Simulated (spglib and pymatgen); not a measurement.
LiCoS₂ in P2/c

```cif
data_Co2Li2S4
_chemical_formula_sum 'Li2 Co2 S4'
_space_group_name_H-M_alt 'P2/c'
_space_group_IT_number 13
_space_group_name_Hall '-P 2yc'
_cell_length_a 5.68733
_cell_length_b 3.40753
_cell_length_c 5.90215
_cell_angle_alpha 90.000
_cell_angle_beta 90.024
_cell_angle_gamma 90.000
loop_
_space_group_symop_operation_xyz
  'x, y, z'
  '-x, -y, -z'
  '-x, y, -z+1/2'
  'x, -y, z+1/2'
loop_
_atom_site_label
_atom_site_type_symbol
_atom_site_symmetry_multiplicity
_atom_site_Wyckoff_symbol
_atom_site_fract_x
_atom_site_fract_y
_atom_site_fract_z
_atom_site_occupancy
Li1 Li 2 f 0.50000 0.25822 0.25000 1
Co1 Co 2 e 0.00000 0.25066 0.25000 1
S1 S 4 g 0.20171 0.24915 0.91740 1
```

### Question
How many optical modes are there at Γ, of which symmetry, and which show in IR and Raman spectra?

### Answer
Point group 2/m, 8 atoms in the primitive cell, 24 modes. Γ = 5Ag + 7Bg + 5Au + 7Bu. Acoustic: Au + 2Bu. IR active: 4Au + 5Bu. Raman active: 5Ag + 7Bg. Silent: none. (Labels as in phonopy's character tables, standard setting.)

### Question
State what symmetry allows for the dielectric, piezoelectric and elastic tensors.

### Answer
```
Property                                                                                                    Result
------------------------  ----------------------------------------------------------------------------------------
Point group                                                                                                    2/m
Centre of inversion                                                                                            yes
Chiral (Sohncke) group                                                                                          no
Spontaneous polarisation                                                                                 forbidden
Dielectric tensor                                                       4 independent; non-zero ε11, ε22, ε33, ε13
Piezoelectric tensor                                                                                      all zero
Elastic tensor            13 independent; non-zero C11, C12, C13, C15, C22, C23, C25, C33, C35, C44, C46, C55, C66
```

(Cartesian frame: b along y, a along x; Voigt indices.)

Structure: Materials Project mp-1176780, relaxed with DFT. Worked out with spglib and pymatgen to 0.01 Å.
